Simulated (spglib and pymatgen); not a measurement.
**SmSb₂Au: one structure**

Space group P4/nmm, origin choice 1 (No. 129); a = b = 4.423 Å, c = 10.280 Å, α = β = γ = 90.00°

| atom | site | symmetry | x | y | z |
|---|---|---|---|---|---|
| Sm | 2c | 4mm | 0.5000 | 0.0000 | 0.2452 |
| Sb | 2a | -4m2 | 0.0000 | 0.0000 | 0.0000 |
| Sb | 2c | 4mm | 0.0000 | 0.5000 | 0.3187 |
| Au | 2b | -4m2 | 0.5000 | 0.5000 | 0.5000 |

### Question
Compute the powder pattern for Fe Kα radiation (λ = 1.93735 Å).

### Answer
Simulated powder pattern, Fe Kα, λ = 1.93735 Å (kinematic, ideal powder, no thermal factors, no anomalous dispersion; the 30 strongest lines at most, above 1 %, up to 2θ = 90°):

```csv
2θ (°),I/Imax (%),hkl
10.81,27,(001)
21.72,3.5,(002)
27.59,1.5,(101)
33.59,6.4,(102)
41.90,4.7,(103)
42.51,100,(112)
44.28,15,(004)
49.58,7.1,(113)
51.69,3.6,(104)
51.95,33,(200)
53.24,2.8,(201)
56.96,1.2,(202)
58.40,4.9,(114)
62.60,5.1,(105)
63.30,2.2,(212)
68.85,1.6,(006)
68.87,2.3,(213)
70.60,16,(204)
76.33,2.4,(214)
76.55,11,(220)
77.59,1.0,(221)
80.07,1.5,(205)
80.28,7.7,(116)
85.62,4.6,(215)
88.05,3.3,(107)
```

Structure: Materials Project mp-1079703, relaxed with DFT. (spglib and pymatgen; tolerance 0.01 Å.)
